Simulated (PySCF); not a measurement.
B(AsH2)(OMe)2 (C2H8AsBO2), SMILES COB([AsH2])OC.

Geometry: r2SCAN-D4/def2-SVP. Other conformers were not sampled.

Calculation: r2SCAN-D4/def2-SVP (PySCF).

Frequencies are harmonic and unscaled.

Problem. Estimate the vibrational spectrum. (The exact figures need the calculation; the answer reports its results.)

Solution. 
```
mode  ν (cm⁻¹)  IR (km/mol)  moving atoms (share of kinetic energy)
----  --------  -----------  --------------------------------------
1           71          0.0                                  H 97 %
2           95          0.5                                  H 96 %
3          121          1.5         H 52 %, C 21 %, As 13 %, O 10 %
4          131          6.0          O 32 %, H 29 %, C 24 %, B 10 %
5          171          2.3         C 45 %, H 29 %, O 14 %, As 11 %
6          181          2.1                  H 39 %, O 27 %, C 24 %
7          186          0.1                  O 48 %, H 38 %, C 11 %
8          291          2.7         C 31 %, As 27 %, O 27 %, H 13 %
9          373          4.4           O 55 %, H 18 %, C 12 %, B 8 %
10         453         19.4                  H 44 %, B 39 %, O 16 %
11         614         13.4          O 58 %, C 16 %, B 13 %, H 12 %
12         669         15.7                                  H 85 %
13         688          7.8                          H 58 %, B 34 %
14         992         30.1                                  H 90 %
15        1014          1.8          C 37 %, O 24 %, B 24 %, H 15 %
16        1060        147.9                  O 37 %, C 35 %, B 21 %
17        1167         28.1                          H 68 %, C 20 %
18        1167         11.9                          H 73 %, C 19 %
19        1173         11.3                          H 74 %, C 19 %
20        1188          3.2                          H 71 %, C 20 %
21        1291        277.6          O 46 %, B 25 %, C 15 %, H 14 %
22        1376        443.5          B 38 %, H 34 %, O 18 %, C 10 %
23        1466         11.4                                  H 94 %
24        1468          9.9                                  H 95 %
25        1470          3.3                                  H 94 %
26        1472         15.1                                  H 92 %
27        1476         11.5                                  H 97 %
28        1512        148.8                  H 56 %, B 24 %, O 17 %
29        2204         81.3                                  H 99 %
30        2240         78.4                                  H 99 %
31        3011         45.2                                  H 97 %
32        3026         59.4                                  H 97 %
33        3102         23.3                          H 90 %, C 10 %
34        3119         27.6                          H 90 %, C 10 %
35        3141         24.3                          H 90 %, C 10 %
36        3152         22.2                          H 90 %, C 10 %
```
